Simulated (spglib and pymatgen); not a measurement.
# Cs3Sc2Br9: a form to analyse

```cif
data_Br18Cs6Sc4
_chemical_formula_sum 'Cs6 Sc4 Br18'
_space_group_name_H-M_alt 'P63/mmc'
_space_group_IT_number 194
_space_group_name_Hall '-P 6c 2c'
_cell_length_a 7.75458
_cell_length_b 7.75458
_cell_length_c 19.43944
_cell_angle_alpha 90.000
_cell_angle_beta 90.000
_cell_angle_gamma 120.000
loop_
_atom_site_label
_atom_site_type_symbol
_atom_site_symmetry_multiplicity
_atom_site_Wyckoff_symbol
_atom_site_fract_x
_atom_site_fract_y
_atom_site_fract_z
_atom_site_occupancy
Cs1 Cs 4 f 0.33333 0.66667 0.07478 1
Cs2 Cs 2 b 0.00000 0.00000 0.25000 1
Sc1 Sc 4 f 0.66667 0.33333 0.15570 1
Br1 Br 12 k 0.33975 0.16988 0.08808 1
Br2 Br 6 h 0.51103 0.02205 0.25000 1
```

Problem. Compute the powder pattern for neutron radiation (λ = 1.5401 Å).

Solution. Simulated powder pattern, neutron, λ = 1.5401 Å (kinematic, ideal powder, no thermal factors, coherent scattering alone; the 30 strongest lines at most, above 1 %, up to 2θ = 90°):

| 2θ (°) | I/Imax (%) | hkl |
|---|---|---|
| 13.17 | 19 | (1 0 -1 0) |
| 13.94 | 93 | (1 0 -1 1) |
| 26.46 | 25 | (1 0 -1 5) |
| 27.50 | 25 | (0006) |
| 28.08 | 55 | (2 0 -2 2) |
| 29.94 | 71 | (2 0 -2 3) |
| 32.37 | 89 | (2 0 -2 4) |
| 35.28 | 54 | (2 0 -2 5) |
| 36.09 | 22 | (1 1 -2 6) |
| 42.18 | 31 | (2 0 -2 7) |
| 42.48 | 35 | (2 1 -3 5) |
| 46.06 | 25 | (2 0 -2 8) |
| 46.81 | 100 | (2 2 -4 0) |
| 50.16 | 53 | (2 0 -2 9) |
| 55.15 | 41 | (2 2 -4 6) |
| 56.56 | 23 | (4 0 -4 3) |
| 56.76 | 19 | (0 0 0 12) |
| 58.06 | 30 | (4 0 -4 4) |
| 59.95 | 22 | (4 0 -4 5) |
| 60.18 | 21 | (3 2 -5 1) |
| 71.03 | 31 | (4 0 -4 9) |
| 76.38 | 30 | (4 2 -6 3) |
| 76.55 | 73 | (2 2 -4 12) |
| 77.67 | 39 | (4 2 -6 4) |
| 79.32 | 30 | (4 2 -6 5) |
| 82.30 | 19 | (4 1 -5 10) |
| 83.69 | 22 | (4 2 -6 7) |
| 84.76 | 24 | (2 0 -2 16) |
| 86.94 | 40 | (6 0 -6 0) |
| 89.46 | 48 | (4 2 -6 9) |

Coordinates from mp-1213834 of the Materials Project (computed, not measured). Worked out with spglib and pymatgen to 0.01 Å.
